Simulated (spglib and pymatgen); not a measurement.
GdSF in P4/nmm

Space group P4/nmm, origin choice 1 (No. 129); a = b = 3.833 Å, c = 6.859 Å, α = β = γ = 90.00°

| atom | site | symmetry | x | y | z |
|---|---|---|---|---|---|
| Gd | 2c | 4mm | 0.5000 | 0.0000 | 0.2287 |
| S | 2c | 4mm | 0.0000 | 0.5000 | 0.3534 |
| F | 2a | -4m2 | 0.0000 | 0.0000 | 0.0000 |

Question: Generate every atomic position in the conventional cell.

Answer: 6 atoms, in fractional coordinates:

| atom | x | y | z |
|---|---|---|---|
| Gd | 0.0000 | 0.5000 | 0.7713 |
| Gd | 0.5000 | 0.0000 | 0.2287 |
| S | 0.0000 | 0.5000 | 0.3534 |
| S | 0.5000 | 0.0000 | 0.6466 |
| F | 0.0000 | 0.0000 | 0.0000 |
| F | 0.5000 | 0.5000 | 0.0000 |

Structure: Materials Project mp-3799, relaxed with DFT. Analysis: spglib and pymatgen, 0.01 Å.
